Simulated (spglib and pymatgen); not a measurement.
Space group Pnma (No. 62); a = 10.097 Å, b = 3.626 Å, c = 10.918 Å, α = 90.00°, β = 90.00°, γ = 90.00°

| atom | site | symmetry | x | y | z |
|---|---|---|---|---|---|
| Tm | 4c | .m. | 0.1109 | 0.2500 | 0.2207 |
| Tm | 4c | .m. | 0.1360 | 0.2500 | 0.5556 |
| Ge | 4c | .m. | 0.1749 | 0.2500 | 0.8793 |
| O | 4c | .m. | 0.4924 | 0.2500 | 0.1054 |
| O | 4c | .m. | 0.0063 | 0.2500 | 0.8452 |
| O | 4c | .m. | 0.2672 | 0.2500 | 0.3817 |
| O | 4c | .m. | 0.2433 | 0.7500 | 0.2298 |
| O | 4c | .m. | 0.2238 | 0.2500 | 0.0387 |

All O atoms are moved by 0.15 Å along [110], the rest is kept.

**Question.** Give the symmetry of the changed crystal and its independent sites.

**Answer.** Monoclinic, point group m (order 2, from 8), Pearson symbol mP32. (No energy is implied.) Sites in one of the equivalent settings:

Space group Pc (No. 7); a = 3.626 Å, b = 10.918 Å, c = 10.097 Å, α = 90.00°, β = 90.00°, γ = 90.00°

| atom | site | symmetry | x | y | z |
|---|---|---|---|---|---|
| Tm | 2a | 1 | 0.7500 | 0.0293 | 0.3891 |
| Tm | 2a | 1 | 0.2500 | 0.5293 | 0.1109 |
| Tm | 2a | 1 | 0.7500 | 0.6944 | 0.3640 |
| Tm | 2a | 1 | 0.2500 | 0.1944 | 0.1360 |
| Ge | 2a | 1 | 0.7500 | 0.3707 | 0.3251 |
| Ge | 2a | 1 | 0.2500 | 0.1293 | 0.6749 |
| O | 2a | 1 | 0.7360 | 0.1446 | 0.9936 |
| O | 2a | 1 | 0.2360 | 0.6446 | 0.4784 |
| O | 2a | 1 | 0.7360 | 0.4048 | 0.4797 |
| O | 2a | 1 | 0.2360 | 0.0952 | 0.4923 |
| O | 2a | 1 | 0.2360 | 0.3683 | 0.2532 |
| O | 2a | 1 | 0.7360 | 0.1317 | 0.7188 |
| O | 2a | 1 | 0.2360 | 0.0202 | 0.2427 |
| O | 2a | 1 | 0.7360 | 0.5202 | 0.2293 |
| O | 2a | 1 | 0.7360 | 0.2113 | 0.2622 |
| O | 2a | 1 | 0.2360 | 0.7113 | 0.2098 |

Structure: Materials Project mp-770379, relaxed with DFT. By spglib and pymatgen, symprec 0.01 Å.
